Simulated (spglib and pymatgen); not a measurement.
Tm$_{2}$Ga$_{10}$Os$_{3}$: tetragonal, a = 8.8104 Å, b = 8.8104 Å, c = 6.3220 Å, α = 90.00°, β = 90.00°, γ = 90.00°.

Q: Give the spacings of the planes (1 -2 1) and (133) and the angle between them.

A: d(1 -2 1) = 3.344 Å, d(133) = 1.681 Å, angle between normals 86.6°; both lie in the zone [-9 -2 5].

Q: Compute d for (-1 1 2) and (2 0 -1) and their interplanar angle.

A: d(-1 1 2) = 2.819 Å, d(2 0 -1) = 3.614 Å, angle between normals 140.6°; both lie in the zone [-1 3 -2].

Q: Compute d for (111) and (2 -1 2) and their interplanar angle.

A: d(111) = 4.437 Å, d(2 -1 2) = 2.466 Å, angle between normals 46.5°; both lie in the zone [1 0 -1].

Structure: Materials Project mp-647243, relaxed with DFT. Analysis: spglib and pymatgen, 0.01 Å.
